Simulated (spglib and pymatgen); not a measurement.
Consider the following.

```cif
data_Au16Zr4
_chemical_formula_sum 'Zr4 Au16'
_space_group_name_H-M_alt 'P 1'
_space_group_IT_number 1
_cell_length_a 5.07944
_cell_length_b 4.93081
_cell_length_c 14.45290
_cell_angle_alpha 90.000
_cell_angle_beta 90.000
_cell_angle_gamma 90.000
loop_
_space_group_symop_operation_xyz
  'x, y, z'
loop_
_atom_site_label
_atom_site_type_symbol
_atom_site_fract_x
_atom_site_fract_y
_atom_site_fract_z
_atom_site_occupancy
Zr1 Zr 0.15528 0.25000 0.59810 1
Zr2 Zr 0.84472 0.75000 0.40190 1
Zr3 Zr 0.34472 0.75000 0.09810 1
Zr4 Zr 0.65528 0.25000 0.90190 1
Au1 Au 0.34504 0.75000 0.29850 1
Au2 Au 0.65496 0.25000 0.70150 1
Au3 Au 0.15496 0.25000 0.79850 1
Au4 Au 0.84504 0.75000 0.20150 1
Au5 Au 0.33876 0.75000 0.89918 1
Au6 Au 0.66124 0.25000 0.10082 1
Au7 Au 0.16124 0.25000 0.39918 1
Au8 Au 0.83876 0.75000 0.60082 1
Au9 Au 0.32103 0.75000 0.69617 1
Au10 Au 0.67897 0.25000 0.30383 1
Au11 Au 0.17897 0.25000 0.19617 1
Au12 Au 0.82103 0.75000 0.80383 1
Au13 Au 0.16043 0.25000 0.99975 1
Au14 Au 0.83957 0.75000 0.00025 1
Au15 Au 0.33957 0.75000 0.49975 1
Au16 Au 0.66043 0.25000 0.50025 1
```

Question: Determine the space group and list the independent atoms.

Answer: Orthorhombic, point group mmm, Pearson symbol oP20; the primitive cell holds 20 atoms. Sites, in one of the equivalent choices of origin:

Space group Pnma (No. 62); a = 5.079 Å, b = 4.931 Å, c = 14.453 Å, α = 90.00°, β = 90.00°, γ = 90.00°

```csv
atom,site,symmetry,x,y,z
Zr,4c,.m.,0.1553,0.2500,0.5981
Au,4c,.m.,0.1550,0.2500,0.7985
Au,4c,.m.,0.1612,0.2500,0.3992
Au,4c,.m.,0.1790,0.2500,0.1962
Au,4c,.m.,0.1604,0.2500,0.9998
```

Structure: Materials Project mp-17813, relaxed with DFT. (spglib and pymatgen; tolerance 0.01 Å.)
